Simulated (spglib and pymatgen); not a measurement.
# Ho(Mo₃Se₄)₂ structure problem

A powder of Ho(Mo₃Se₄)₂ is trigonal.

Simulated powder pattern, Fe Kα, λ = 1.93735 Å (kinematic, ideal powder, no thermal factors, no anomalous dispersion; the 18 strongest lines at most, above 1 %, up to 2θ = 90°):

| 2θ (°) | I/Imax (%) |
|---|---|
| 16.43 | 46 |
| 23.18 | 38 |
| 23.45 | 37 |
| 28.77 | 18 |
| 37.09 | 40 |
| 37.45 | 41 |
| 41.06 | 48 |
| 41.22 | 50 |
| 47.39 | 25 |
| 50.22 | 44 |
| 51.05 | 86 |
| 53.53 | 58 |
| 53.93 | 22 |
| 56.65 | 100 |
| 58.60 | 23 |
| 64.94 | 21 |
| 74.70 | 41 |
| 89.51 | 24 |

What lattice and cell parameters give these lines?

Centring R, a = b = 9.5323 Å, c = 11.8765 Å, α = β = 90.00°, γ = 120.00°. Lines: 16.43° (1 0 -1 1), 23.18° (0 1 -1 2), 23.45° (1 1 -2 0), 28.77° (0 2 -2 1), 37.09° (1 1 -2 3)+(2 -1 -1 3), 37.45° (3 -1 -2 1)+(2 1 -3 1), 41.06° (3 -2 -1 2)+(1 2 -3 2), 41.22° (3 0 -3 0), 47.39° (0 2 -2 4), 50.22° (0 1 -1 5), 51.05° (4 -3 -1 1)+(1 3 -4 1), 53.53° (2 1 -3 4)+(3 -1 -2 4), 53.93° (3 1 -4 2)+(4 -1 -3 2), 56.65° (4 -2 -2 3)+(2 2 -4 3), 58.60° (0006), 64.94° (5 -3 -2 2)+(2 3 -5 2), 74.70° (3 2 -5 4)+(5 -2 -3 4), 89.51° (6 0 -6 0). The structure behind the pattern has space group R-3, hexagonal axes (No. 148); the lines alone need not fix it.

Coordinates from mp-1104260 of the Materials Project (computed, not measured). By spglib and pymatgen, symprec 0.01 Å.
